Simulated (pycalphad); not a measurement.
Source of the numbers: pycalphad with the COST 507 light-alloy database (1999); pressure 1 atm. The data set is of 1999 and partly superseded. Amounts are mole fractions of atoms. Kinetics are ignored, which matters at the lower temperatures.

Task: Give the equilibrium state of Al-85.7Zn (at.%) at 77 °C.

Result: HCP_ZN, fraction 0.856, with 99.93 Zn at.%; FCC_A1, fraction 0.144, with 1.3 Zn at.%.

FCC_A1 is fcc; HCP_ZN is hcp (Zn).
